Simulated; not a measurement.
Run on Si (Fd-3m, 2 atoms in the cell): relaxation of cell and atoms.

Method: PBEsol, default PAW files made with PBE (plane waves).

The change in words: atoms on their sites; basis.ecutwfc: 420 eV → 210 eV; relax: default → cell and atoms. Reference geometry:
```xyz
2
Lattice="0.0000 2.7074 2.7074 2.7074 0.0000 2.7074 2.7074 2.7074 0.0000" Properties=species:S:1:pos:R:3 pbc="T T T"
Si     0.0289     0.0289     0.0289
Si     1.3537     1.3537     1.3537
```

Reference input (self-consistent single point, DFT, PBEsol, plane waves, default PAW files made with PBE): basis.ecutwfc = 420 eV; kpoints.mp_grid.grid = 8 8 8; hamiltonian.xc = pbesol; hamiltonian.pseudopotentials = {kind: paw} (the program's default PAW files); scf.occupations.method = fermi_dirac; scf.occupations.width = 0.01 eV. This run's input differs from it in these lines:

Input for the program:
```diff
@@ -7,6 +7,6 @@
   atoms:
-    - { symbol: Si, position: [0.00533100, 0.00533100, 0.00533100] }
+    - { symbol: Si, position: [0.00000000, 0.00000000, 0.00000000] }
     - { symbol: Si, position: [0.25000000, 0.25000000, 0.25000000] }
 basis:
-  ecutwfc: 420.0 eV
+  ecutwfc: 210.0 eV
 kpoints:
@@ -22,2 +22,4 @@
     width: 0.01 eV
+relax:
+  cell: {}
 output:
```

Log, with long lists cut:

```
   [... SCF lines of the steps left out ...]
relax step   1: F+E_penalty+E_count = -1242.71932307 eV  Δ(F+E_penalty+E_count) = +0.000e0 eV  max|allowed force component| = 2.313e-17 eV/Å  Δτ_max = 0.0000 Å  P = +2.659 GPa  Ω = 39.689 Å³  (6 SCF iters, dr2 threshold 1.00e-7 eV, accepted)
relax step   2: F+E_penalty+E_count = -1242.71208357 eV  Δ(F+E_penalty+E_count) = +7.240e-3 eV  max|allowed force component| = 6.014e-17 eV/Å  Δτ_max = 0.0000 Å  P = +0.698 GPa  Ω = 40.525 Å³  energy of the carried Pulay correction = -1.591e-2 eV  [...]
   [... lines left out ...]
relax step   5: F+E_penalty+E_count = -1242.72935458 eV  Δ(F+E_penalty+E_count) = -1.873e-3 eV  max|allowed force component| = 5.551e-17 eV/Å  Δτ_max = 0.0000 Å  P = -0.002 GPa  Ω = 40.727 Å³  energy of the carried Pulay correction = +1.799e-3 eV  [...]
relax step   6: F+E_penalty+E_count = -1242.72778358 eV  Δ(F+E_penalty+E_count) = +1.571e-3 eV  max|allowed force component| = 3.238e-17 eV/Å  Δτ_max = 0.0000 Å  P = +0.012 GPa  Ω = 40.727 Å³  stress off target by 1.18e-2 GPa  SCF on the basis [...]
basis re-selected at this cell: Δ(F+E_penalty+E_count) = +1.571e-3 eV, ΔP = +0.013 GPa vs the last step
the relaxation is at rest under the 48 symmetry operations that the run kept from its start: a minimum is not shown …
Stability not checked: this state was not tested for a lower state beside it, because too few of the mixer's solves of this state at the end of the SCF gave a …
Free energy (F): -1242.727784 eV
Internal energy: -1242.727784 eV  (E = F + TS)
   [... lines left out ...]
Fermi energy:    6.309185 eV
   [... lines left out ...]
  cell:  # Å, volume = 40.7270 Å³
    - [-1.1400894923603883e-33, 2.7307644615636444, 2.7307644615636444]
    - [2.7307644615636444, -6.289599853105493e-34, 2.7307644615636444]
    - [2.7307644615636444, 2.7307644615636444, 1.671918948293865e-34]
  atoms:
    - { symbol: Si, position: [1.1856163769663639e-35, -2.3712327539327275e-35, -1.4820204712079579e-36] }
    - { symbol: Si, position: [0.25, 0.25, 0.25] }
```

The run converged. 

Summary of the result:
```
Quantity                                                                            Value
------------------------------------------------  ---------------------------------------
Free energy E − TS (on the zero of these files)                             -1242.7278 eV
Top of the valence band (on the code's own zero)                                  6.06 eV
Gap on the k-point mesh                                                           0.50 eV
Pressure                                                                         0.01 GPa
Final cell                                        a = b = c = 3.862 Å, α = β = γ = 60.00°
Final volume per atom                                                            20.36 Å³
Relaxation steps                                                                        6
```

The starting cell has typed, rounded lattice constants, without a prior relaxation at this level. Its lattice was rescaled by up to half a per cent. The relaxation keeps the symmetry of its start, so its end need not be a minimum. The program's pressure includes its estimate of the finite-basis (Pulay) stress. Without the estimate this run gives -2.77 GPa. The cutoff lies below the one recommended for these files.
